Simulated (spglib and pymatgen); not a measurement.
Space group I4₁/amd, origin choice 1 (No. 141); a = b = 4.935 Å, c = 29.154 Å, α = β = γ = 90.00°

```
atom  site  symmetry       x       y       z
----  ----  --------  ------  ------  ------
Ca      8e      2mm.  0.0000  0.0000  0.4188
Ca      8e      2mm.  0.0000  0.0000  0.2508
In      8e      2mm.  0.0000  0.0000  0.0905
N       4b      -4m2  0.0000  0.0000  0.5000
```

Which lines does a powder of this crystal give with Cu Kα radiation (λ = 1.54184 Å)?

Simulated powder pattern, Cu Kα, λ = 1.54184 Å (kinematic, ideal powder, no thermal factors, no anomalous dispersion; the 30 strongest lines at most, above 1 %, up to 2θ = 90°):

| 2θ (°) | d (Å) | I/Imax (%) | hkl |
|---|---|---|---|
| 12.14 | 7.289 | 12 | (004) |
| 18.23 | 4.866 | 14 | (101) |
| 20.18 | 4.400 | 2.6 | (103) |
| 23.62 | 3.767 | 20 | (105) |
| 26.26 | 3.394 | 5.7 | (112) |
| 28.03 | 3.183 | 3.8 | (107) |
| 31.56 | 2.834 | 100 | (116) |
| 33.08 | 2.708 | 2.2 | (109) |
| 36.41 | 2.468 | 40 | (200) |
| 37.00 | 2.430 | 16 | (0 0 12) |
| 38.52 | 2.337 | 3.4 | (204) |
| 38.56 | 2.335 | 5.1 | (1 0 11) |
| 40.31 | 2.237 | 8.3 | (1 1 10) |
| 41.01 | 2.201 | 4.1 | (211) |
| 43.86 | 2.064 | 7.8 | (215) |
| 50.46 | 1.808 | 2.5 | (1 0 15) |
| 52.44 | 1.745 | 13 | (220) |
| 52.88 | 1.731 | 22 | (2 0 12) |
| 54.07 | 1.696 | 3.9 | (2 1 11) |
| 62.51 | 1.486 | 26 | (316) |
| 63.30 | 1.469 | 8.3 | (1 1 18) |
| 63.81 | 1.459 | 2.4 | (2 1 15) |
| 65.91 | 1.417 | 10 | (2 2 12) |
| 68.15 | 1.376 | 3.4 | (3 1 10) |
| 69.40 | 1.354 | 2.3 | (2 1 17) |
| 77.34 | 1.234 | 3.9 | (400) |
| 85.91 | 1.131 | 5.1 | (336) |
| 86.62 | 1.124 | 6.8 | (3 1 18) |
| 88.62 | 1.104 | 5.5 | (420) |
| 88.98 | 1.100 | 4.6 | (4 0 12) |

The structure is the DFT-relaxed one (GGA, GGA+U or r2SCAN) of Materials Project entry mp-20419. (spglib and pymatgen; tolerance 0.01 Å.)
